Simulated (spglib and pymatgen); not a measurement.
The cell below is in an arbitrary setting: basis, origin, orientation and order of atoms are not standard.

```cif
data_Ag2As2Eu2
_chemical_formula_sum 'Ag2 As2 Eu2'
_space_group_name_H-M_alt 'P 1'
_space_group_IT_number 1
_cell_length_a 4.51296
_cell_length_b 7.81668
_cell_length_c 11.24713
_cell_angle_alpha 134.027
_cell_angle_beta 52.995
_cell_angle_gamma 150.000
loop_
_space_group_symop_operation_xyz
  'x, y, z'
loop_
_atom_site_label
_atom_site_type_symbol
_atom_site_fract_x
_atom_site_fract_y
_atom_site_fract_z
_atom_site_occupancy
Ag1 Ag 0.91281 0.17807 0.34357 1
Ag2 Ag 0.91281 0.34474 0.84357 1
As1 As 0.91281 0.67807 0.84357 1
As2 As 0.91281 0.84474 0.34357 1
Eu1 Eu 0.91281 0.76141 0.59357 1
Eu2 Eu 0.91281 0.26141 0.09357 1
```

Task: Determine the space group and list the independent atoms.

Result: Hexagonal, point group 6/mmm, Pearson symbol hP6; the primitive cell holds 6 atoms. Sites, in one of the equivalent choices of origin:

Space group P6₃/mmc (No. 194); a = 4.5130 Å, b = 4.5130 Å, c = 8.0869 Å, α = 90.00°, β = 90.00°, γ = 120.00°

| atom | site | symmetry | x | y | z |
|---|---|---|---|---|---|
| Eu | 2a | -3m. | 0.0000 | 0.0000 | 0.0000 |
| Ag | 2d | -6m2 | 0.6667 | 0.3333 | 0.2500 |
| As | 2c | -6m2 | 0.3333 | 0.6667 | 0.2500 |

Structure: Materials Project mp-21330, relaxed with DFT. Analysis: spglib and pymatgen, 0.01 Å.
